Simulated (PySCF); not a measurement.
Gas-phase reaction: 3 C₂H₂ (acetylene) + 3 C₂H₆ ⇌ 4 C₃H₆ (propylene)

Energies from PySCF, thermal terms from the rigid-rotor harmonic-oscillator model, ideal gas at 1 bar. The comparison is the NASA 1993 polynomial table, which mixes measured and estimated data. † marks an energy on the PBE0/def2-TZVP geometry and frequencies. MP2 freezes the core. All species are closed-shell singlets. MP2 isn't extrapolated to the basis-set limit.

Levels: a) MP2/def2-TZVPP†; b) r2SCAN/def2-TZVP†; c) LDA/def2-TZVP†; d) PBE0/def2-SVP†.

Problem. Order the levels by the distance of their ΔH°(298 K) from the table for this reaction, closest first.

Solution. a (+17 kJ), b (-45 kJ), d (-93 kJ), c (-133 kJ)

The table gives -354 kJ. The order holds for this reaction alone, and for the 1993 entries, some of which have been revised since.
